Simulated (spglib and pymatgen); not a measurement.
The cell below is in an arbitrary setting: basis, origin, orientation and order of atoms are not standard.

```
PrRhC2
1.0
    1.08642     5.23677    -1.52578
    0.75980     3.56347     1.84344
    3.85449    -0.28400    -3.99930
C Pr Rh
2 1 1
Direct
  0.87208   0.09255   0.43010
  0.58714   0.66243   0.71504
  0.91671   0.87749   0.88547
  0.03956   0.37749   0.26262
```

### Question
Reduce this cell to its standard setting and name the space group.

### Answer
Orthorhombic, point group mm2, Pearson symbol oS8; the primitive cell holds 4 atoms. Sites, in one of the equivalent choices of origin:

Space group Amm2 (No. 38); a = 3.776 Å, b = 4.737 Å, c = 6.653 Å, α = β = γ = 90.00°

```json
[
 {"atom": "Pr", "site": "2a", "symmetry": "mm2", "x": "0.0000", "y": "0.0000", "z": "0.9916"},
 {"atom": "Rh", "site": "2b", "symmetry": "mm2", "x": "0.5000", "y": "0.5000", "z": "0.1144"},
 {"atom": "C", "site": "4e", "symmetry": "m..", "x": "0.5000", "y": "0.1425", "z": "0.3045"}
]
```

Structure: Materials Project mp-999287, relaxed with DFT. Analysis: spglib and pymatgen, 0.01 Å.
